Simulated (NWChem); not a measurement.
```csv
,SMILES,formula,geometry optimised at
A,B(CO)(F)O,CH4BFO2,PBE0/def2-SVP
B,C[O][Cd][F],CH3CdFO,PBE0/def2-SVP
C,C[Si](O)(Cl)Cl,CH4Cl2OSi,PBE0/def2-SVP
D,FC(F)=C=C(F)F,C3F4,PBE-D3(BJ)/def2-SVP
```

Rank by dipole moment, lowest first, as NWChem gives it at BP86/def2-SVP; def2 core potentials past Kr. Flexible species stand in one conformer each, which need not be the lowest.

D (0.00 D), C (1.09 D), B (1.75 D), A (2.38 D)
